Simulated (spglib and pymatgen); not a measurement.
A powder of ZnBiF6 is trigonal.

Simulated powder pattern, Cu Kα, λ = 1.54184 Å (kinematic, ideal powder, no thermal factors, no anomalous dispersion; the 18 strongest lines at most, above 1 %, up to 2θ = 90°):

```tsv
2θ (°)	I/Imax (%)
18.57	8.3
19.52	23
22.30	100
31.15	30
32.33	22
36.51	6.0
37.54	15
39.63	11
45.51	19
50.44	26
50.76	5.8
52.03	18
54.67	6.4
56.92	13
57.66	9.0
64.96	6.3
72.23	8.6
74.44	5.9
```

What lattice and cell parameters give these lines?

Centring R, a = b = 5.5385 Å, c = 14.3371 Å, α = β = 90.00°, γ = 120.00°. Lines: 18.57° (0003), 19.52° (1 0 -1 1), 22.30° (0 1 -1 2), 31.15° (1 0 -1 4), 32.33° (1 1 -2 0), 36.51° (0 1 -1 5), 37.54° (1 1 -2 3)+(2 -1 -1 3), 39.63° (2 0 -2 2), 45.51° (0 2 -2 4), 50.44° (2 -1 -1 6)+(1 1 -2 6), 50.76° (2 1 -3 1)+(3 -1 -2 1), 52.03° (3 -2 -1 2)+(1 2 -3 2), 54.67° (0 1 -1 8), 56.92° (3 -1 -2 4)+(2 1 -3 4), 57.66° (3 0 -3 0), 64.96° (2 0 -2 8), 72.23° (4 -1 -3 2)+(3 1 -4 2), 74.44° (1 2 -3 8)+(3 -2 -1 8). The structure behind the pattern has space group R-3, hexagonal axes (No. 148); the lines alone need not fix it.

The structure is the DFT-relaxed one (GGA, GGA+U or r2SCAN) of Materials Project entry mp-1446593. Analysis: spglib and pymatgen, 0.01 Å.
